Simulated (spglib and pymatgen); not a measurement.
Space group Cm (No. 8); a = 10.1139 Å, b = 4.3227 Å, c = 6.9987 Å, α = γ = 90.00°, β = 132.52°

| atom | site | symmetry | x | y | z |
|---|---|---|---|---|---|
| Tm | 2a | m | 0.4571 | 0.0000 | 0.7054 |
| Tm | 2a | m | 0.0478 | 0.5000 | 0.2982 |
| Ga | 2a | m | 0.1488 | 0.0000 | 0.6876 |
| Ga | 2a | m | 0.1758 | 0.0000 | 0.1204 |
| Ga | 2a | m | 0.3373 | 0.5000 | 0.9058 |
| Ni | 2a | m | 0.3330 | 0.5000 | 0.2826 |

Problem. Which lines does a powder of this crystal give with Mo Kα radiation (λ = 0.71073 Å)?

Solution. Simulated powder pattern, Mo Kα, λ = 0.71073 Å (kinematic, ideal powder, no thermal factors, no anomalous dispersion; the 30 strongest lines at most, above 1 %, up to 2θ = 45°):

| 2θ (°) | I/Imax (%) | hkl |
|---|---|---|
| 10.91 | 35 | (110) |
| 10.94 | 13 | (200) |
| 15.51 | 30 | (111) |
| 15.69 | 38 | (-3 1 1) |
| 15.84 | 31 | (002) |
| 15.90 | 100 | (-1 1 2) |
| 16.08 | 76 | (-3 1 2) |
| 16.19 | 37 | (-4 0 2) |
| 17.34 | 13 | (201) |
| 17.58 | 11 | (-4 0 1) |
| 18.26 | 12 | (-2 0 3) |
| 18.49 | 15 | (-4 0 3) |
| 18.93 | 56 | (020) |
| 18.99 | 72 | (310) |
| 23.44 | 13 | (-4 0 4) |
| 24.57 | 10 | (311) |
| 24.78 | 18 | (022) |
| 25.01 | 22 | (-4 2 2) |
| 26.03 | 12 | (-5 1 4) |
| 26.58 | 11 | (-4 2 3) |
| 28.34 | 10.0 | (-6 0 1) |
| 29.56 | 17 | (113) |
| 30.14 | 21 | (-7 1 3) |
| 30.30 | 12 | (-4 2 4) |
| 30.63 | 12 | (023)+(-7 1 4) |
| 31.40 | 15 | (-1 3 2) |
| 31.49 | 11 | (-3 3 2) |
| 32.71 | 12 | (-3 1 5) |
| 33.13 | 13 | (330) |
| 34.30 | 11 | (-6 2 1) |

The structure is the DFT-relaxed one (GGA, GGA+U or r2SCAN) of Materials Project entry mp-1216720. Worked out with spglib and pymatgen to 0.01 Å.
